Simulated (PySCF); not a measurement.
Gas-phase reaction: 2 SnBr2 + SnH4 → SnBr4 + 2 SnH2

Energies from PySCF, thermal terms from the rigid-rotor harmonic-oscillator model, ideal gas at 1 bar. † marks an energy on the PBE0/def2-TZVP geometry and frequencies. CCSD(T) freezes the core. All species are closed-shell singlets. Sn: scalar-relativistic def2 core potential, no spin-orbit coupling. Br: all electrons, no relativistic terms. SnH2: computed as isolated molecules; such fragments, hydroxides, amides, oligomers or adducts are transient or little studied in the gas. CCSD(T) isn't extrapolated to the basis-set limit. The harmonic model lacks anharmonicity and excited electronic states, which grow with temperature; levels with a mode under 35 cm⁻¹ are left out. Soft modes under 120 cm⁻¹ make the harmonic entropy rough for SnBr2, SnBr4.

ΔH° and ΔS° at 298 K: BLYP/def2-TZVP† 275 kJ, -13 J/K; CCSD(T)/def2-SVP† 220 kJ, -13 J/K; LDA/def2-TZVP† 275 kJ, -13 J/K; ωB97M-V/def2-TZVP† 237 kJ, -13 J/K.

Task: With the heat capacities included, give log10 K (1 bar) at 500, 600, 800, 1200, 2000 K from BLYP/def2-TZVP†, CCSD(T)/def2-SVP†, LDA/def2-TZVP†, ωB97M-V/def2-TZVP†.

Result: 
```
T (K)  BLYP/def2-TZVP†  CCSD(T)/def2-SVP†  LDA/def2-TZVP†  ωB97M-V/def2-TZVP†
-----  ---------------  -----------------  --------------  ------------------
500              -29.4              -23.6           -29.3               -25.4
600              -24.5              -19.7           -24.5               -21.2
800              -18.5              -14.9           -18.5               -16.0
1200             -12.4              -10.0           -12.4               -10.7
2000              -7.5               -6.0            -7.5                -6.5
```
